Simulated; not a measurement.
Space group R-3m, hexagonal axes (No. 166); a = b = 3.7497 Å, c = 19.6684 Å, α = β = 90.00°, γ = 120.00°

```tsv
atom	site	symmetry	x	y	z
Pt	3a	-3m	0.0000	0.0000	0.0000
Se	6c	3m	0.0000	0.0000	0.2668
```

Task: List all atoms of the conventional cell.

Result: 9 atoms, in fractional coordinates:

| atom | x | y | z |
|---|---|---|---|
| Pt | 0.0000 | 0.0000 | 0.0000 |
| Pt | 0.3333 | 0.6667 | 0.6667 |
| Pt | 0.6667 | 0.3333 | 0.3333 |
| Se | 0.0000 | 0.0000 | 0.2668 |
| Se | 0.0000 | 0.0000 | 0.7332 |
| Se | 0.3333 | 0.6667 | 0.3999 |
| Se | 0.3333 | 0.6667 | 0.9335 |
| Se | 0.6667 | 0.3333 | 0.0665 |
| Se | 0.6667 | 0.3333 | 0.6001 |

The structure was relaxed: PBE, not spin-polarised, no dispersion term. These elements were put into this structure type; it need not be a real phase. Worked out with spglib and pymatgen to 0.01 Å.
